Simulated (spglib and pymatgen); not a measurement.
Space group P-62m (No. 189); a = b = 7.5070 Å, c = 3.8286 Å, α = β = 90.00°, γ = 120.00°

```tsv
atom	site	symmetry	x	y	z
Lu	3g	m2m	0.4018	0.4018	0.5000
Sn	3f	m2m	0.0000	0.2646	0.0000
Pd	2c	-6..	0.3333	0.6667	0.0000
Pd	1b	-62m	0.0000	0.0000	0.5000
```

Problem. Decompose the zone-centre vibrations into irreducible representations and say which are IR or Raman active.

Solution. Point group -6m2, 9 atoms in the primitive cell, 27 modes. Γ = 2A1' + 2A2' + 7E' + A1'' + 4A2'' + 2E''. Acoustic: E' + A2''. IR active: 6E' + 3A2''. Raman active: 2A1' + 6E' + 2E''. Silent: 2A2' + A1''. (Labels as in phonopy's character tables, standard setting.)

Problem. State what symmetry allows for the dielectric, piezoelectric and elastic tensors.

Solution. 
* **Point group**: -6m2
* **Centre of inversion**: no
* **Chiral (Sohncke) group**: no
* **Spontaneous polarisation**: forbidden
* **Dielectric tensor**: 2 independent; non-zero ε11, ε22, ε33
* **Piezoelectric tensor**: 1 independent; non-zero d11, d12, d26
* **Elastic tensor**: 5 independent; non-zero C11, C12, C13, C22, C23, C33, C44, C55, C66

(Cartesian frame: a along x, b in the xy plane; Voigt indices.)

The structure is the DFT-relaxed one (GGA, GGA+U or r2SCAN) of Materials Project entry mp-1080768. (spglib and pymatgen; tolerance 0.01 Å.)
